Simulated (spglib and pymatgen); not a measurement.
SiNi3Mo2 in P6₃/mmc

Space group P6₃/mmc (No. 194); a = b = 4.7262 Å, c = 7.4689 Å, α = β = 90.00°, γ = 120.00°

```json
[
 {"atom": "Si", "site": "2a", "symmetry": "-3m.", "x": "0.0000", "y": "0.0000", "z": "0.0000"},
 {"atom": "Ni", "site": "6h", "symmetry": "mm2", "x": "0.3393", "y": "0.1696", "z": "0.2500"},
 {"atom": "Mo", "site": "4f", "symmetry": "3m.", "x": "0.3333", "y": "0.6667", "z": "0.0664"}
]
```

Question: Decompose the zone-centre vibrations into irreducible representations and say which are IR or Raman active.

Answer: Point group 6/mmm, 12 atoms in the primitive cell, 36 modes. Γ = 2A1g + A2g + 2B1g + 2E1g + 3E2g + 3A2u + B1u + 3B2u + 4E1u + 3E2u. Acoustic: A2u + E1u. IR active: 2A2u + 3E1u. Raman active: 2A1g + 2E1g + 3E2g. Silent: A2g + 2B1g + B1u + 3B2u + 3E2u. (Labels as in phonopy's character tables, standard setting.)

Coordinates from mp-1219280 of the Materials Project (computed, not measured). Worked out with spglib and pymatgen to 0.01 Å.
